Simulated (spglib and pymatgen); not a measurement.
```
CELL_PARAMETERS angstrom
      5.78681    -6.04211     0.00000
      5.78681     6.04211     0.00000
     -2.88796     0.00000     5.20610
ATOMIC_POSITIONS crystal
  Y  0.59248 0.86502 0.73279
  Y  0.40752 0.13498 0.26721
  Y  0.13498 0.40752 0.76721
  Y  0.86502 0.59248 0.23279
  Ge 0.26295 0.07027 0.66661
  Ge 0.73705 0.92973 0.33339
  Ge 0.92973 0.73705 0.83339
  Ge 0.07027 0.26295 0.16661
  Ge 0.78679 0.21321 0.75000
  Ge 0.21321 0.78679 0.25000
  Ge 0.49275 0.50725 0.75000
  Ge 0.50725 0.49275 0.25000
  Ge 0.22231 0.77769 0.75000
  Ge 0.77769 0.22231 0.25000
  Rh 0.53963 0.25499 0.88309
  Rh 0.46037 0.74501 0.11691
  Rh 0.74501 0.46037 0.61691
  Rh 0.25499 0.53963 0.38309
  Rh 0.99849 0.00151 0.75000
  Rh 0.00151 0.99849 0.25000
```

Question: Compute the reciprocal basis b1, b2, b3 (a_i·b_j = 2π δ_ij).

Answer: rows in 1/Å:
```
 0.5429  -0.5200   0.3012
 0.5429   0.5200   0.3012
 0.0000   0.0000   1.2069
```

Zone volume 0.6813 Å⁻³.

Question: How many irreducible k-points remain of a Γ-centred 3×3×5 mesh, with time reversal?

Answer: 16 of 45.

Structure: Materials Project mp-1106022, relaxed with DFT. By spglib and pymatgen, symprec 0.01 Å.
